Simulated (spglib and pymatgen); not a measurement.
Total pair distribution g(r) of the ideal crystal, all pairs weighted alike, broadened by a Gaussian of σ = 0.08 Å:

```
r (Å) | g(r)
      1.7 |  0.00
      1.8 |  0.01
      1.9 | ## 0.17
      2.0 | ######### 1.00
      2.1 | ############## 1.56
      2.2 | ###### 0.68
      2.3 | ## 0.21
      2.4 | ########## 1.06
      2.5 | ############################ 3.04
      2.6 | ############################## 3.25
      2.7 | ############### 1.65
      2.8 | ############ 1.28
      2.9 | ############### 1.61
      3.0 | ######### 1.03
      3.1 | ##### 0.49
      3.2 | #### 0.42
      3.3 | ## 0.25
      3.4 | ### 0.31
      3.5 | ##### 0.56
      3.6 | ####### 0.76
      3.7 | ######### 1.01
      3.8 | ######### 1.01
      3.9 | ######## 0.89
      4.0 | ######### 1.03
      4.1 | ######### 0.98
      4.2 | ######## 0.90
      4.3 | ########## 1.04
      4.4 | ########### 1.22
      4.5 | ############# 1.45
      4.6 | ############# 1.40
      4.7 | ######### 1.02
      4.8 | ######### 1.03
      4.9 | ########### 1.15
      5.0 | ########### 1.21
      5.1 | ######## 0.86
      5.2 | ####### 0.75
      5.3 | ######### 0.94
      5.4 | ########### 1.20
      5.5 | ######### 0.97
      5.6 | ###### 0.68
      5.7 | ###### 0.61
      5.8 | ###### 0.69
      5.9 | ######## 0.90
      6.0 | ########### 1.22
```

### Question
Which structure gives this pair distribution?
(A) Rb3ScF6, Fm-3m (No. 225), a = b = c = 9.2487 Å, α = β = γ = 90.00°
(B) K3ScF6, Fm-3m (No. 225), a = b = c = 8.9533 Å, α = β = γ = 90.00°
(C) Sr2ScF7, P2₁/c (No. 14), a = 5.4256 Å, b = 12.1998 Å, c = 8.2382 Å, α = γ = 90.00°, β = 90.52°
(D) Sr2RhF7, P2₁/c (No. 14), a = 5.5108 Å, b = 11.6776 Å, c = 8.6242 Å, α = γ = 90.00°, β = 90.69°

### Answer
C, Sr2ScF7, P2₁/c (No. 14), a = 5.4256 Å, b = 12.1998 Å, c = 8.2382 Å, α = γ = 90.00°, β = 90.52°

Other candidates: Sr2RhF7, DFT-relaxed, Materials Project mp-541114; Rb3ScF6, DFT-relaxed, Materials Project mp-1113822; K3ScF6, DFT-relaxed, Materials Project mp-1111079.

The structure is the DFT-relaxed one (GGA, GGA+U or r2SCAN) of Materials Project entry mp-14926. (spglib and pymatgen; tolerance 0.01 Å.)
